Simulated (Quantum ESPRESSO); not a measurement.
Ba₂LuNbO₆ (Fm-3m) under strain

```
Ba2LuNbO6
1.0
    0.00000     4.20116     4.20116
    4.20116     0.00000     4.20116
    4.20116     4.20116     0.00000
Ba Lu Nb O
2 1 1 6
Direct
  0.75000   0.75000   0.75000
  0.25000   0.25000   0.25000
  0.50000   0.50000   0.50000
  0.00000   0.00000   0.00000
  0.75976   0.24024   0.75976
  0.24024   0.75976   0.24024
  0.75976   0.24024   0.24024
  0.24024   0.75976   0.75976
  0.75976   0.75976   0.24024
  0.24024   0.24024   0.75976
```
Geometry: a computed entry of the Materials Project; it was not checked against measured cells. It is Ba2LuNbO6 in Fm-3m; whether this form has been observed was not checked. Stability against distortions was not tested. Forces on the atoms reach 1.10 eV/Å at this level. The run has no spin polarisation.

Isotropic strain: all lattice vectors are scaled together, so the volume changes by about three times as much; fractional positions kept.

Method: field gradients by PBE PAW (JTH datasets; density from pw.x of a modified build of Quantum ESPRESSO, gradients reconstructed from it by a script), 22.5 Ha, k-mesh 5×5×5 through Γ. Values are those of the named site's first atom. Cores are frozen. Against all-electron runs on small test molecules, this scheme's |Vzz| missed by −2 to +6 % on O. Ba, Lu, Nb had no test against all-electron runs. Spin–orbit coupling is left out, a limit on Ba, Lu. Static lattice: thermal averaging is not included.

Unchanged cell: Vzz O (a.u.) = -0.060.

Q: How do these values move along the path (lattice scale factor: 0.98, 1.02)?

A: 
```csv
lattice scale factor,Vzz O (a.u.)
0.98,-0.135
1,-0.060
1.02,0.012
```

As single numbers, gradients under 0.02 a.u. lie near what cutoff and mesh leave (some 0.003 a.u. in our sweeps); these rows share cutoff and mesh counts, so their differences are steadier.
